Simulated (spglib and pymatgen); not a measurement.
Simulated powder pattern, Cu Kα1, λ = 1.54056 Å (kinematic, ideal powder, no thermal factors, no anomalous dispersion; the 14 strongest lines at most, above 1 %, up to 2θ = 90°):

```csv
2θ (°),I/Imax (%)
23.52,70
23.69,18
23.78,17
27.48,45
27.50,53
27.83,90
27.89,100
28.96,27
29.04,21
44.05,25
44.18,27
48.11,72
48.47,16
48.67,19
```

**Question.** Which structure gives this pattern?
A. CsMnCrF6, Imma (No. 74), a = 7.5111 Å, b = 7.6362 Å, c = 10.8527 Å, α = β = γ = 90.00°
B. CsCrNiF6, Imma (No. 74), a = 7.3798 Å, b = 7.3852 Å, c = 10.5089 Å, α = β = γ = 90.00°
C. CsCrFeF6, Imma (No. 74), a = 7.4767 Å, b = 7.5064 Å, c = 10.7871 Å, α = β = γ = 90.00°
D. Cs2NaCrF6, R-3m, hexagonal axes (No. 166), a = b = 6.3592 Å, c = 30.9764 Å, α = β = 90.00°, γ = 120.00°

**Answer.** C, CsCrFeF6, Imma (No. 74), a = 7.4767 Å, b = 7.5064 Å, c = 10.7871 Å, α = β = γ = 90.00°

Other candidates: Cs2NaCrF6, DFT-relaxed, Materials Project mp-557047; CsCrNiF6, DFT-relaxed, Materials Project mp-1229022; CsMnCrF6, DFT-relaxed, Materials Project mp-1228863.

Coordinates from mp-1225950 of the Materials Project (computed, not measured). (spglib and pymatgen; tolerance 0.01 Å.)
